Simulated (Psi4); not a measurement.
C₂HO₂, doublet, at a GFN2-xTB geometry; R2SCAN/def2-SV(P) run with Psi4 1.11.

Input for Psi4:
```
memory 2 GB

molecule {
0 2
  C     0.30015245    0.57654307   -0.00320973
  C    -0.04616333   -0.74099440    0.01074143
  O     0.81661887    1.61515168   -0.00946412
  O    -1.12307586   -1.33031135   -0.00098104
  H     0.92772123   -1.29201474    0.03837103
}

set basis def2-sv(p)
set reference uks

energy('r2scan')
print_variables()
```

Output, abridged:

```
   => Loading Basis Set <=

    Name: DEF2-SV(P)
    Role: ORBITAL
    Keyword: BASIS

         ---------------------------------------------------------
                                   SCF
               by Justin Turney, Rob Parrish, Andy Simmonett
                          and Daniel G. A. Smith
                              UKS Reference
         ---------------------------------------------------------

  ==> Geometry <==

    Molecular point group: c1
    Full point group: C1

    Geometry (in Angstrom), charge = 0, multiplicity = 2:

       Center              X                  Y                   Z               Mass
    ------------   -----------------  -----------------  -----------------  -----------------
         C            0.316274223481     0.554078005114    -0.002542724343    12.000000000000
         C           -0.030041556519    -0.763459464886     0.011408435657    12.000000000000
         O            0.832740643481     1.592686615114    -0.008797114343    15.994914619570
         O           -1.106954086519    -1.352776414886    -0.000314034343    15.994914619570
         H            0.943843003481    -1.314479804886     0.039038035657     1.007825032230

  Running in c1 symmetry.

  Rotational constants: A =      3.33853  B =      0.15322  C =      0.14650 [cm^-1]
  Rotational constants: A = 100086.60664  B =   4593.55192  C =   4391.97867 [MHz]
  Nuclear repulsion =   94.937596257151171

  Charge       = 0
  Multiplicity = 2
  Electrons    = 29
  Nalpha       = 15
  Nbeta        = 14

  ==> Algorithm <==

  SCF Algorithm Type is DF.
  DIIS enabled.
  MOM disabled.
  Fractional occupation disabled.
  Guess Type is SAD.
  Energy threshold   = 1.00e-06
  Density threshold  = 1.00e-06
  Integral threshold = 1.00e-12

  ==> Primary Basis <==

  Basis Set: DEF2-SV(P)
    Blend: DEF2-SV(P)
    Number of shells: 26
    Number of basis functions: 58
    Number of Cartesian functions: 62
    Spherical Harmonics?: true
    Max angular momentum: 2

  ==> DFT Potential <==

   => LibXC <=

    Version 7.1.2
    S. Lehtola, C. Steigemann, M. J. T. Oliveira, and M. A. L. Marques,  SoftwareX 7, 1–5 (2018) (10.1016/j.softx.2017.11.002)

   => Composite Functional: R2SCAN <=

    r2SCAN Meta-GGA XC Functional  (0.1021/acs.jpclett.0c02405)
    J. W. Furness, A. D. Kaplan, J. Ning, J. P. Perdew, J. Sun  J. Phys. Chem. Lett.  11, 8208–8215, 2020

    Deriv               =              1
    GGA                 =           TRUE
    Meta                =           TRUE

    Exchange Hybrid     =          FALSE
    MP2 Hybrid          =          FALSE

   => Exchange Functionals <=

    1.0000   XC_MGGA_X_R2SCAN

   => Correlation Functionals <=

    1.0000   XC_MGGA_C_R2SCAN

   => LibXC Density Thresholds  <==

    XC_MGGA_C_R2SCAN:  1.00E-15
    XC_MGGA_X_R2SCAN:  1.00E-11

   => Molecular Quadrature <=

    Radial Scheme          =       TREUTLER
    Pruning Scheme         =           NONE
    Nuclear Scheme         =       TREUTLER

    Blocking Scheme        =         OCTREE
    BS radius alpha        =              1
    Pruning alpha          =              1
    Radial Points          =             75
    Spherical Points       =            302
    Total Points           =         107648
    Total Blocks           =            874
    Max Points             =            256
    Max Functions          =             57
    Weights Tolerance      =       1.00E-15

   => Loading Basis Set <=

    Name: (DEF2-SV(P) AUX)
    Role: JKFIT
    Keyword: DF_BASIS_SCF

  ==> Integral Setup <==

  SCF_SUBTYPE=INCORE selected. In-core MEM_DF algorithm will be used.
  Using in-core AOs.

  ==> MemDFJK: Density-Fitted J/K Matrices <==

    J tasked:                   Yes
    K tasked:                    No
    wK tasked:                   No
    Algorithm:                 Core
    Schwarz Cutoff:           1E-12
    Mask sparsity (%):       1.2485
    Fitting Condition:        1E-10

   => Auxiliary Basis Set <=

[...]

   -------------------------
    Irrep   Nso     Nmo
   -------------------------
     A         58      58
   -------------------------
    Total      58      58
   -------------------------

  ==> Iterations <==

                           Total Energy        Delta E     RMS |[F,P]|

   @DF-UKS iter SAD:  -226.53419049257627   -2.26534e+02   0.00000e+00
   @DF-UKS iter   1:  -226.71741725254913   -1.83227e-01   1.03872e-02 ADIIS/DIIS
   @DF-UKS iter   2:  -223.94362118848917    2.77380e+00   3.40900e-02 ADIIS/DIIS
   @DF-UKS iter   3:  -226.77996695705355   -2.83635e+00   8.18506e-03 ADIIS/DIIS
   @DF-UKS iter   4:  -226.84413783007071   -6.41709e-02   5.36816e-03 ADIIS/DIIS
   @DF-UKS iter   5:  -226.87933580146134   -3.51980e-02   1.79582e-03 ADIIS/DIIS
   @DF-UKS iter   6:  -226.88388687207794   -4.55107e-03   3.96653e-04 ADIIS/DIIS
   @DF-UKS iter   7:  -226.88413441065060   -2.47539e-04   2.55569e-04 ADIIS/DIIS
   @DF-UKS iter   8:  -226.88423617518347   -1.01765e-04   6.99114e-05 DIIS
   @DF-UKS iter   9:  -226.88425095442523   -1.47792e-05   1.85104e-05 DIIS
   @DF-UKS iter  10:  -226.88425185900434   -9.04579e-07   5.23045e-06 DIIS
   @DF-UKS iter  11:  -226.88425191767999   -5.86757e-08   8.54467e-07 DIIS
  Energy and wave function converged.

  ==> Post-Iterations <==

   Electrons on quadrature grid:
      Nalpha   =   15.0000015660 ; deviation = 1.566e-06
      Nbeta    =   14.0000011016 ; deviation = 1.102e-06
      Ntotal   =   29.0000026676 ; deviation = 2.668e-06

   @Spin Contamination Metric:   7.007164269E-03
   @S^2 Expected:                7.500000000E-01
   @S^2 Observed:                7.570071643E-01
   @S   Expected:                5.000000000E-01
   @S   Observed:                5.000000000E-01

    Orbital Energies [Eh]
    ---------------------

    Alpha Occupied:

[...]
    Alpha Virtual:

[...]
      58A      3.735254

    Beta Occupied:

[...]
    Beta Virtual:

[...]
    Final Occupation by Irrep:
              A
    DOCC [    14 ]
    SOCC [     1 ]
    NA   [    15 ]
    NB   [    14 ]

  @DF-UKS Final Energy:  -226.88425191767999

   => Energetics <=

    Nuclear Repulsion Energy =             94.9375962571511707
    One-Electron Energy =                -496.7059507074674229
    Two-Electron Energy =                 203.0559993747089038
    DFT Exchange-Correlation Energy =     -28.1718968420726839
    Empirical Dispersion Energy =           0.0000000000000000
    VV10 Nonlocal Energy =                  0.0000000000000000
    Total Energy =                       -226.8842519176799897

  UHF NO Occupations:
  HONO-2 :   13  A 1.9997547
  HONO-1 :   14  A 1.9973783
  HONO-0 :   15  A 1.0000000
  LUNO+0 :   16  A 0.0026217
  LUNO+1 :   17  A 0.0002453
  LUNO+2 :   18  A 0.0002395
  LUNO+3 :   19  A 0.0001656

Computation Completed

Properties will be evaluated at   0.000000,   0.000000,   0.000000 [a0]

Properties computed using the SCF density matrix

 Multipole Moments:

 ------------------------------------------------------------------------------------
     Multipole            Electronic (a.u.)      Nuclear  (a.u.)        Total (a.u.)
 ------------------------------------------------------------------------------------

 L = 1.  Multiply by 2.5417464519 to convert [e a0] to [Debye]
 Dipole X            :         -0.1446476            0.8835064            0.7388588
 Dipole Y            :          1.5492815           -1.2311319            0.3181495
 Dipole Z            :         -0.0271567            0.0365532            0.0093964
 Magnitude           :                                                    0.8044997

 ------------------------------------------------------------------------------------

  Variable Map:
  ----------------------------------------------------------------------------
[...]
  Array Variable Map:
  ----------------------------------------------------------------------------
[...]
[...]
```
